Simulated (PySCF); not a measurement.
Gas-phase reaction: SiH2 + 2 Cl → SiHCl2 + H

Computed with PySCF and rigid-rotor harmonic-oscillator thermochemistry at 1 bar. † marks an energy on the PBE0/def2-TZVP geometry and frequencies. MP2 and CCSD(T) freeze the core. Open shells (unrestricted): Cl (multiplicity 2), SiHCl2 (multiplicity 2), H (multiplicity 2); the rest are closed-shell singlets. Spin-orbit splitting is ignored; it lowers the true energy and changes the entropy of Cl. B3LYP is the form with VWN-RPA correlation. SiHCl2: computed as isolated molecules; such fragments, hydroxides, amides, oligomers or adducts are transient or little studied in the gas. MP2 isn't extrapolated to the basis-set limit. CCSD(T) isn't extrapolated to the basis-set limit.

| level | ΔH°(298 K), kJ |
|---|---|
| B3LYP/def2-TZVP† | -416 |
| CCSD(T)/def2-SVP† | ___ |
| CCSD(T)/def2-TZVPP† | ___ |
| HF/def2-TZVP† | -360 |
| MP2/def2-SVP† | ___ |
| MP2/def2-TZVPP† | -484 |
| PBE/def2-TZVP† | -481 |
| r2SCAN/def2-TZVP† | ___ |

Q: What belongs in the gaps?

A: 
- CCSD(T)/def2-SVP†, ΔH°(298 K), kJ: -372
- CCSD(T)/def2-TZVPP†, ΔH°(298 K), kJ: -417
- MP2/def2-SVP†, ΔH°(298 K), kJ: -429
- r2SCAN/def2-TZVP†, ΔH°(298 K), kJ: -492
